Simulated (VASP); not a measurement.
**A VASP study of CuSb (SCAN + D3): structure first, properties next**

What structure does CuSb take at this level, and what are its properties? The steps: full relaxation (SCAN + D3), second relaxation, single point with fields (SCAN + D3), bands along the symmetry lines (SCAN + D3), total and projected DOS (SCAN + D3), optical spectrum (SCAN + D3) and bands along the symmetry lines (SCAN + D3 + SOC). The cell is invented: it takes the structure of a Materials Project entry for MgSb (space group 123 there), with some of its atoms replaced by other elements, volume scaled by an estimate. It may not be a known or stable phase. Left out of this account: 1 further run (phonons: its modes failed a check).

Main program and level: VASP 6.6.1; SCAN with D3; plane waves and PAW (Sb, Cu), in the first sound run; inputs show where later runs differ.

## 1. The starting structure

Before any relaxation, the start is as follows. Symmetry: P4/mmm, No. 123, tetragonal system. The conventional cell has a = 3.274 Å, b = 3.274 Å, c = 3.981 Å, α = 90.00°, β = 90.00°, γ = 90.00°. Nearest to Sb lie 8 Cu at 3.05 Å and 4 Sb at 3.27 Å. Nearest to Cu lie 8 Sb at 3.05 Å and 4 Cu at 3.27 Å. It derives from MgSb. it takes the structure of a Materials Project entry for MgSb (space group 123 there), with some of its atoms replaced by other elements, volume scaled by an estimate. Farther neighbours are not listed.

As a file:

```
Sb Cu
1.0
     3.27383    0.00000    0.00000
     0.00000    3.27383    0.00000
     0.00000    0.00000    3.98098
Sb Cu
1 1
Direct
  0.50000 0.50000 0.50000
  0.00000 0.00000 0.00000
```

## 2. Full relaxation (SCAN + D3)

Properties are meant for the cell that this level of theory prefers, so cell and atoms are relaxed first (ISIF = 3) until forces and stress are small; EDIFFG sets the threshold. SCAN adds the kinetic-energy density; it is numerically more delicate than r2SCAN. A dispersion term adds the long-range attraction that semilocal functionals lack. D3 makes the C6 coefficients depend on coordination; zero damping switches the term off at short range.

Contents of INCAR:

```
SYSTEM = CuSb
PREC = Accurate
ENCUT = 400
EDIFF = 1E-06
NELM = 100
ISMEAR = 0
SIGMA = 0.05
LREAL = .FALSE.
ALGO = Normal
METAGGA = SCAN
IVDW = 11
LASPH = .TRUE.
NBANDS = 14
LORBIT = 11
LWAVE = .FALSE.
LCHARG = .FALSE.
IBRION = 2
NSW = 60
ISIF = 3
EDIFFG = -0.01
```

Contents of POSCAR:

```
CuSb
1.0
    3.2738320000      0.0000000000      0.0000000000
    0.0000000000      3.2738320000      0.0000000000
    0.0000000000      0.0000000000      3.9809770000
Sb Cu
1 1
Direct
    0.5000000000      0.5000000000      0.5000000000
    0.0000000000      0.0000000000      0.0000000000
```

Contents of KPOINTS:

```
Automatic mesh
0
Gamma
8 8 7
0 0 0
```

Potentials, in the order of the species: Sb and Cu (PBE family, release 64).

Started as:

```sh
$ mpirun -np 1 vasp_std
```

The log of the run:

```text
[banner, memory and clock lines left out]
running    1 mpi-ranks, on    1 nodes
 distrk:  each k-point on    1 cores,    1 groups
 distr:  one band on    1 cores,    1 groups

 POSCAR found type information on POSCAR SbCu
 POSCAR found :  2 types and       2 ions
|                                                                             |
|               ----> ADVICE to this user running VASP <----                  |
|                                                                             |
|     You enforced a specific xc type in the INCAR file but a different       |
|     [... a line on the potential file left out ...]
|     I HOPE YOU KNOW WHAT YOU ARE DOING!                                     |
|                                                                             |

 LDA part: xc-table for (None), standard interpolation
 POSCAR, INCAR and KPOINTS ok, starting setup
 FFT: planning ... GRIDC
 FFT: planning ... GRID_SOFT
 FFT: planning ... GRID
 WAVECAR not read
 entering main loop
       N       E                     dE             d eps       ncg     rms          rms(c)
DAV:   1     0.238923249396E+02    0.23892E+02   -0.59144E+03  1688   0.106E+03
DAV:   2    -0.514777642746E+02   -0.75370E+02   -0.68990E+02  1758   0.209E+02
DAV:   3    -0.543313375841E+02   -0.28536E+01   -0.27729E+01  2220   0.506E+01
DAV:   4    -0.543873859222E+02   -0.56048E-01   -0.56019E-01  1884   0.631E+00
DAV:   5    -0.543895820040E+02   -0.21961E-02   -0.21960E-02  2420   0.146E+00    0.728E+00
DAV:   6    -0.528994669029E+02    0.14901E+01   -0.16468E+01  1902   0.115E+02    0.727E+00
DAV:   7    -0.516413187854E+02    0.12581E+01   -0.34416E+00  2040   0.543E+01    0.193E+00
DAV:   8    -0.516004199572E+02    0.40899E-01   -0.38079E-01  2212   0.161E+01    0.576E-01
DAV:   9    -0.516558380480E+02   -0.55418E-01   -0.18185E-01  2148   0.102E+01    0.153E+00
DAV:  10    -0.516063983255E+02    0.49440E-01   -0.11919E-01  2078   0.975E+00    0.299E-01
DAV:  11    -0.516024526412E+02    0.39457E-02   -0.11745E-02  1730   0.102E+00    0.271E-01
DAV:  12    -0.516029094406E+02   -0.45680E-03   -0.37297E-04  2178   0.196E-01    0.250E-01
DAV:  13    -0.516041972109E+02   -0.12878E-02   -0.58048E-03  2068   0.159E+00    0.158E-01
DAV:  14    -0.516018821477E+02    0.23151E-02   -0.33212E-03  1866   0.903E-01    0.141E-01
DAV:  15    -0.516013240684E+02    0.55808E-03   -0.66781E-04  2390   0.722E-01    0.909E-02
DAV:  16    -0.516012268840E+02    0.97184E-04   -0.30785E-04  1950   0.234E-01    0.721E-02
DAV:  17    -0.516013237476E+02   -0.96864E-04   -0.11784E-04  2110   0.145E-01    0.389E-02
DAV:  18    -0.516013739820E+02   -0.50234E-04   -0.47457E-05  2226   0.162E-01    0.173E-02
DAV:  19    -0.516013651653E+02    0.88167E-05   -0.16388E-05  2308   0.111E-01    0.575E-03
DAV:  20    -0.516013552201E+02    0.99452E-05   -0.61774E-06  1864   0.307E-02    0.260E-03
DAV:  21    -0.516013448921E+02    0.10328E-04   -0.11488E-06  1492   0.137E-02    0.122E-03
DAV:  22    -0.516013429076E+02    0.19844E-05   -0.30600E-07   876   0.757E-03    0.931E-04
DAV:  23    -0.516013430381E+02   -0.13050E-06   -0.76101E-08   876   0.261E-03
   1 F= -.51835722E+02 E0= -.51835386E+02  d E =-.518357E+02
 curvature:   0.00 expect dE= 0.000E+00 dE for cont linesearch  0.000E+00
 trial: gam= 0.00000 g(F)=  0.000E+00 g(S)=  0.458E+00 ort = 0.000E+00 (trialstep = 0.100E+01)
 search vector abs. value=  0.458E+00
 bond charge predicted
       N       E                     dE             d eps       ncg     rms          rms(c)
DAV:   1    -0.656697571284E+02   -0.14068E+02   -0.12130E+02  2040   0.241E+02    0.406E+01
DAV:   2    -0.773957158939E+02   -0.11726E+02   -0.22306E+02  1754   0.510E+02    0.228E+01
DAV:   3    -0.559879787367E+02    0.21408E+02   -0.60828E+01  1962   0.125E+02    0.966E+00
DAV:   4    -0.533661356985E+02    0.26218E+01   -0.29605E+01  2084   0.161E+02    0.123E+01
DAV:   5    -0.522301560476E+02    0.11360E+01   -0.15522E+01  2006   0.116E+02    0.562E+00
DAV:   6    -0.518763693623E+02    0.35379E+00   -0.10741E+00  2288   0.256E+01    0.349E+00
DAV:   7    -0.518287546473E+02    0.47615E-01   -0.82138E-02  2370   0.473E+00    0.328E+00
DAV:   8    -0.516783404144E+02    0.15041E+00   -0.50026E-01  2120   0.227E+01    0.724E-01
DAV:   9    -0.516966542394E+02   -0.18314E-01   -0.56402E-02  2164   0.314E+00    0.527E-01
DAV:  10    -0.516951489295E+02    0.15053E-02   -0.37521E-03  2048   0.105E+00    0.466E-01
DAV:  11    -0.516891096050E+02    0.60393E-02   -0.44849E-03  2108   0.954E-01    0.239E-01
DAV:  12    -0.516878540391E+02    0.12556E-02   -0.34278E-03  2392   0.106E+00    0.954E-02
DAV:  13    -0.516878698005E+02   -0.15761E-04   -0.68878E-04  2372   0.481E-01    0.220E-02
DAV:  14    -0.516879957771E+02   -0.12598E-03   -0.57882E-05  2312   0.184E-01    0.409E-02
DAV:  15    -0.516879828431E+02    0.12934E-04   -0.10081E-04  2094   0.307E-01    0.421E-03
DAV:  16    -0.516879632935E+02    0.19550E-04   -0.54091E-06  1800   0.301E-02    0.282E-03
DAV:  17    -0.516879334796E+02    0.29814E-04   -0.30063E-06  1766   0.300E-02    0.349E-03
DAV:  18    -0.516879407305E+02   -0.72509E-05   -0.33375E-07   978   0.849E-03    0.182E-03
DAV:  19    -0.516879432600E+02   -0.25295E-05   -0.19486E-07   870   0.411E-03    0.108E-03
DAV:  20    -0.516879417326E+02    0.15274E-05   -0.17452E-08   864   0.218E-03    0.642E-04
DAV:  21    -0.516879421425E+02   -0.40986E-06   -0.89356E-09   846   0.252E-03
   2 F= -.51972079E+02 E0= -.51971128E+02  d E =-.136357E+00
[... from here on, the cycles between the ionic steps are left out ...]
   3 F= -.52006624E+02 E0= -.52005621E+02  d E =-.170902E+00
   4 F= -.52006908E+02 E0= -.52005948E+02  d E =-.171186E+00
   5 F= -.52007934E+02 E0= -.52007104E+02  d E =-.102565E-02
   6 F= -.52008174E+02 E0= -.52007351E+02  d E =-.126606E-02
   7 F= -.52008296E+02 E0= -.52007484E+02  d E =-.138858E-02
   8 F= -.52008495E+02 E0= -.52007697E+02  d E =-.198060E-03
   9 F= -.52008485E+02 E0= -.52007685E+02  d E =-.188438E-03
 curvature:  -0.13 expect dE=-0.834E-05 dE for cont linesearch -0.822E-05
 ZBRENT: interpolating
 opt :   0.5974  next Energy=   -52.008505 (dE=-0.209E-03)
 bond charge predicted
       N       E                     dE             d eps       ncg     rms          rms(c)
DAV:   1    -0.517398070006E+02   -0.18054E-03   -0.62305E-03  2052   0.195E+00    0.179E-01
DAV:   2    -0.517394052179E+02    0.40178E-03   -0.46998E-03  2028   0.208E+00    0.108E-01
DAV:   3    -0.517392443348E+02    0.16088E-03   -0.13038E-03  2028   0.110E+00    0.334E-02
DAV:   4    -0.517392192977E+02    0.25037E-04   -0.93491E-05  1772   0.120E-01    0.850E-03
DAV:   5    -0.517392248929E+02   -0.55952E-05   -0.38115E-06  1946   0.189E-02    0.599E-03
DAV:   6    -0.517392361630E+02   -0.11270E-04   -0.83689E-07  1264   0.152E-02    0.392E-03
DAV:   7    -0.517392638958E+02   -0.27733E-04   -0.36328E-06  1986   0.250E-02    0.222E-03
DAV:   8    -0.517392648193E+02   -0.92343E-06   -0.35693E-07   858   0.552E-03
  10 F= -.52008457E+02 E0= -.52007652E+02  d E =-.160011E-03
 curvature:  -0.32 expect dE=-0.282E-05 dE for cont linesearch -0.880E-06
 trial: gam=-0.12341 g(F)=  0.662E-63 g(S)=  0.882E-05 ort = 0.214E-04 (trialstep = 0.104E+01)
 search vector abs. value=  0.608E-05
 reached required accuracy - stopping structural energy minimisation
```

Wall time 8.3 min (1 MPI rank of Intel Xeon Platinum 8375C at 2.90GHz (Ice Lake), shared host); peak memory 0.18 GiB.

The logs omit lines about the potential files and the build; timing stands in the text.

From OUTCAR (step 2):

```text
ion  position               nearest neighbor table
   1  0.500  0.500  0.500-   2 3.05   2 3.05   2 3.05   2 3.05   2 3.05   2 3.05   2 3.05   2 3.05

  LATTYP: Found a simple tetragonal cell.
 ALAT       =     3.2738320000
 C/A-ratio  =     1.2159991716

 Subroutine GETGRP returns: Found 16 space group operations
 (whereof 16 operations were pure point group operations)

The static configuration has the point symmetry D_4h.

 Found     60 irreducible k-points:

   k-points           NKPTS =     60   k-points in BZ     NKDIM =     60   number of bands    NBANDS=     14

   dimension x,y,z NGX =    24 NGY =   24 NGZ =   28
   dimension x,y,z NGXF=    48 NGYF=   48 NGZF=   56

   ENCUT  =  400.0 eV  29.40 Ry    5.42 a.u.   5.34  5.34  6.49*2*pi/ulx,y,z

   NELECT =      16.0000    total number of electrons

 k-points in reciprocal lattice and weights: Automatic mesh
   0.00000000  0.00000000  0.00000000       0.002
   0.12500000  0.00000000  0.00000000       0.009
   0.25000000  0.00000000  0.00000000       0.009
   0.37500000  0.00000000  0.00000000       0.009
   0.50000000  0.00000000  0.00000000       0.004
   0.12500000  0.12500000  0.00000000       0.009
   0.25000000  0.12500000  0.00000000       0.018
   0.37500000  0.12500000  0.00000000       0.018
   0.50000000  0.12500000  0.00000000       0.009
[...]
0.50000000  0.37500000  0.42857143       0.018
   0.50000000  0.50000000  0.42857143       0.004

 Edisp (eV)   -0.26886

 average (electrostatic) potential at core
       1 -89.3241       2 -68.2767

 E-fermi :   8.8849

 k-point     1 :       0.0000    0.0000    0.0000
  band No.  band energies     occupation
    ...
      3       5.1484      2.00000
      4       5.7850      2.00000
      5       5.7850      2.00000
      6       5.9321      2.00000
      7       6.5196      2.00000
      8      10.2498      0.00000
      9      10.9156      0.00000
     10      10.9156      0.00000
     11      15.6623      0.00000
     12      16.0683      0.00000
    ...

 k-point     2 :       0.1250    0.0000    0.0000
  band No.  band energies     occupation
    ...
      4       5.4674      2.00000
      5       5.7885      2.00000
      6       5.8679      2.00000
      7       7.0995      2.00000
      8       8.6650      2.00000
      9      10.7498      0.00000
     10      11.2356      0.00000
     11      15.9950      0.00000
     12      18.1985      0.00000
     13      20.2314      0.00000
    ...

 k-point     3 :       0.2500    0.0000    0.0000
  band No.  band energies     occupation
    ...
      4       5.1930      2.00000
      5       5.7269      2.00000
      6       5.7970      2.00000
      7       6.5680      2.00000
      8       8.2284      2.00000
      9      11.1863      0.00000
     10      12.1214      0.00000
     11      16.3800      0.00000
     12      17.3561      0.00000
     13      18.5093      0.00000
    ...

 Edisp (eV)   -0.26919

  Total       0.00473     0.00473     0.01792     0.00000     0.00000     0.00000
  in kB       0.20208     0.20208     0.76600     0.00000     0.00000     0.00000
  external pressure =        0.39 kB  Pullay stress =        0.00 kB

  energy-cutoff  :      400.00
  volume of cell :       37.48
      direct lattice vectors                 reciprocal lattice vectors
     3.144789889 -0.000000000 -0.000000000     0.317986268  0.000000000  0.000000000
     0.000000000  3.144789889 -0.000000000    -0.000000000  0.317986268 -0.000000000
    -0.000000000  0.000000000  3.789846841     0.000000000  0.000000000  0.263862906

 POSITION                                       TOTAL-FORCE (eV/Angst)
 -----------------------------------------------------------------------------------
      1.57239      1.57239      1.89492        -0.000000      0.000000      0.000000
      0.00000      0.00000     -0.00000         0.000000     -0.000000      0.000000
 -----------------------------------------------------------------------------------
    total drift:                                0.000000      0.000000     -0.000000

  FREE ENERGIE OF THE ION-ELECTRON SYSTEM (eV)
  ---------------------------------------------------
  free  energy   TOTEN  =       -52.0084565044 eV

  energy  without entropy=      -52.0068474299  energy(sigma->0) =      -52.00765197

 reached required accuracy - stopping structural energy minimisation

 total charge
# of ion       s       p       d       tot
------------------------------------------
    1        1.222   1.119   0.056   2.397
    2        0.376   0.255   9.254   9.886
--------------------------------------------------
tot          1.598   1.375   9.310  12.283

[... 3 further parts left out ...]
```

The k-mesh is coarse for a metal. The PAW data sets were made with PBE, which is usual practice but a small mismatch for other functionals. After so large a change of volume the plane waves of the start cell no longer fit, so the final stress carries a basis-set error. The run keeps the 16 symmetry operations of its start, so it cannot find a distortion of lower symmetry.

Relaxation path:

```csv
step,energy less that of the first step (eV),largest force (eV/Å),pressure (GPa),volume (Å³)
1,0.0000,0.0000,-9.42,42.67
2,-0.1364,0.0000,4.88,35.38
3,-0.1709,0.0000,0.21,37.40
4,-0.1712,0.0000,-0.04,37.51
5,-0.1722,0.0000,0.14,37.47
6,-0.1725,0.0000,0.20,37.39
7,-0.1726,0.0000,0.20,37.41
8,-0.1728,0.0000,-0.21,37.55
9,-0.1728,0.0000,-0.11,37.53
10,-0.1727,0.0000,0.04,37.48
```

```
conventional cell, symmetrised  before  after   change
                         a (Å)   3.274  3.145   -3.9 %
                         b (Å)   3.274  3.145   -3.9 %
                         c (Å)   3.981  3.790   -4.8 %
              volume (Å³/atom)   21.33  18.74  -12.2 %
```

Final coordinates:

```xyz
2
Lattice="3.1448 0.0000 0.0000 0.0000 3.1448 0.0000 0.0000 0.0000 3.7898" Properties=species:S:1:pos:R:3 pbc="T T T"
Sb    1.5724    1.5724    1.8949
Cu    0.0000    0.0000    0.0000
```

This step gave:

```yaml
electrons: 16
bands: 14
irreducible_k_points: 60
symmetry_operations: 16
free_energy_toten: -52.0085 eV
energy_at_zero_smearing: -52.0077 eV
fermi_energy: 8.885 eV
pressure: 0.03901 GPa
metallic: yes
scf_cycles_over_all_ionic_steps: 119
```

It ends with forces that vanish by symmetry and a pressure of 0.04 GPa.

[end of part 1 of 4]

[Lines on the potential files, build, host, timing and source positions are cut from VASP's logs without a mark.]

[Logs are printed without paths, hosts, clocks, repeated set-up lines and the standing remarks that a program may print on its own settings, such as how far it seeks lower states.]

[Hosts, paths, dates, database ids (printed as entryN), source tags and the programs' standing remarks are cut or masked in the printed files.]

[A measured line is paired with the nearest computed mode of its activity, which favours agreement.]

[In band tables of VASP the shares of atoms and orbitals are scaled to a sum of 1 inside the atoms' spheres.]
